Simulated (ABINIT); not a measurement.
ABINIT 10.0.3, DFT, PBE, plane waves, JTH v2.0 PBE PAW: diamond-structure Si, atoms displaced (Si32), 32 atoms. Basis and mesh were picked for this test and aren't claimed converged.

```json
{
 "cell": "10.86, 10.86, 5.43 Å; 90, 90, 90°",
 "distance_to_the_nearest_atom": "2.25 to 2.37 Å",
 "task": "scf",
 "ecut": "15 Ha",
 "pawecutdg": "30 Ha",
 "nband": "80",
 "k mesh (ngkpt)": "1×1×1",
 "shiftk": "0×0×0",
 "nstep": "100",
 "tolvrs": "1e-09",
 "occopt": "1",
 "diemac": "12",
 "prtwf": "0",
 "prtden": "0",
 "paral_kgb": "1",
 "ranks over k-points and spins (np_spkpt)": "1",
 "ranks over bands (npband)": "4",
 "ranks over FFT planes (npfft)": "1",
 "iscf": "17 (default)",
 "npulayit": "7 (default)",
 "diemix": "0.7 (default)",
 "dielng": "1.07748 (default)",
 "kptopt": "1 (default)",
 "k-points after symmetry": "1",
 "bands": "80",
 "symmetry_operations": "1"
}
```

Settings of this run: bandpp = 20, wfoptalg = 114, nline = 2; 4 ranks.

| iteration | deltaE (Ha) | residm | nres2 |
|---|---|---|---|
| 1 | -1.274E+02 | 4.575E-03 | 3.176E+01 |
| 2 | -8.773E-02 | 3.127E-04 | 5.294E+00 |
| 3 | 1.541E-02 | 1.623E-04 | 9.543E-02 |
| 4 | -2.100E-03 | 9.311E-05 | 2.068E-02 |
| 5 | -9.615E-04 | 3.645E-05 | 2.203E-03 |
| 6 | -2.382E-04 | 2.899E-05 | 3.450E-04 |
| 7 | -1.179E-04 | 1.593E-05 | 2.026E-04 |
| 8 | -7.219E-05 | 1.237E-05 | 2.213E-05 |
| 9 | -5.516E-05 | 6.406E-06 | 6.677E-05 |
| 10 | -3.187E-05 | 5.910E-06 | 8.000E-06 |
| 11 | -2.111E-05 | 3.819E-06 | 3.930E-05 |
| 12 | -1.240E-05 | 3.148E-06 | 1.124E-05 |
| 13 | -6.843E-06 | 2.661E-06 | 3.598E-05 |
| 14 | -4.339E-06 | 2.196E-06 | 1.583E-05 |
| 15 | -1.859E-06 | 2.490E-06 | 3.962E-05 |
| 16 | -1.809E-06 | 2.236E-06 | 3.363E-05 |
| 17 | -4.196E-07 | 2.294E-06 | 6.501E-05 |
| 18 | -1.693E-06 | 2.396E-06 | 4.013E-05 |
| 19 | 9.599E-08 | 2.165E-06 | 5.528E-05 |
| 20 | 4.937E-07 | 2.348E-06 | 7.180E-05 |
| 21 | 4.749E-07 | 2.450E-06 | 5.619E-05 |
| 22 | 7.640E-09 | 2.182E-06 | 2.362E-05 |
| 23 | -7.709E-08 | 2.576E-06 | 1.865E-05 |
| 24 | -1.053E-08 | 2.601E-06 | 4.379E-06 |
| 25 | -3.654E-08 | 3.070E-06 | 1.956E-06 |
| 26 | -2.771E-08 | 2.780E-06 | 6.899E-08 |
| 27 | -3.325E-08 | 2.680E-06 | 7.704E-08 |
| 28 | -2.346E-08 | 2.908E-06 | 1.594E-08 |
| 29 | -1.579E-08 | 3.768E-06 | 7.885E-09 |
| 30 | -1.090E-08 | 2.862E-06 | 7.836E-09 |
| 31 | -7.394E-09 | 4.493E-06 | 2.379E-09 |
| 32 | -5.180E-09 | 2.517E-06 | 3.137E-09 |
| 33 | -3.599E-09 | 4.336E-06 | 8.326E-10 |

It converged after 33 SCF iterations.

Question: Which change of one setting makes this cycle converge in far fewer steps?

Answer: This is not unique; one that fits is nline = 8 (9 SCF iterations) or nline = 4 (default) (10 SCF iterations), all else kept; the first takes 13 s against 22 s on an otherwise empty node (AMD EPYC (Zen 5)). The other changes of this size gave: nline = 3 (16). The first change moves the result by: energy under 0.001 meV/atom, forces (largest component) 0.040 meV/Å, pressure equal as printed.
